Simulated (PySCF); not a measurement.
Gas-phase reaction: 2 (CH3)2SiH2 + C2H3 (vinyl) + H = 2 (CH3)3SiH

Method: PySCF energies plus ideal-gas RRHO corrections (1 bar). † marks an energy on the PBE0/def2-TZVP geometry and frequencies; other levels use their own. 6-31G* has spherical d functions here. Open shells (unrestricted): C2H3 (vinyl) (multiplicity 2), H (multiplicity 2); the rest are closed-shell singlets. B3LYP is the form with VWN-RPA correlation. The harmonic model lacks anharmonicity and excited electronic states, which grow with temperature; levels with a mode under 35 cm⁻¹ are left out. Internal rotation in (CH3)2SiH2, (CH3)3SiH is treated as a harmonic vibration of one conformer, which makes the entropy rough.

ΔH° and ΔS° at 298 K: B3LYP/6-31G* -616 kJ, -279 J/K; B3LYP/def2-TZVP† -605 kJ, -280 J/K; BLYP/def2-TZVP† -581 kJ, -280 J/K; M06-2X/def2-TZVP† -638 kJ, -280 J/K; PBE0/def2-SVP† -632 kJ, -280 J/K.

Problem. With the heat capacities included, give log10 K (1 bar) at 600, 800, 1000, 1200, 2000 K from B3LYP/6-31G*, B3LYP/def2-TZVP†, BLYP/def2-TZVP†, M06-2X/def2-TZVP†, PBE0/def2-SVP†.

Solution. 
```
T (K)  B3LYP/6-31G*  B3LYP/def2-TZVP†  BLYP/def2-TZVP†  M06-2X/def2-TZVP†  PBE0/def2-SVP†
-----  ------------  ----------------  ---------------  -----------------  --------------
600            38.9              38.0             35.9               40.8            40.3
800            25.5              24.8             23.2               26.9            26.5
1000           17.4              16.8             15.6               18.6            18.2
1200           12.0              11.6             10.5               13.0            12.7
2000            1.4               1.1              0.5                2.0             1.8
```
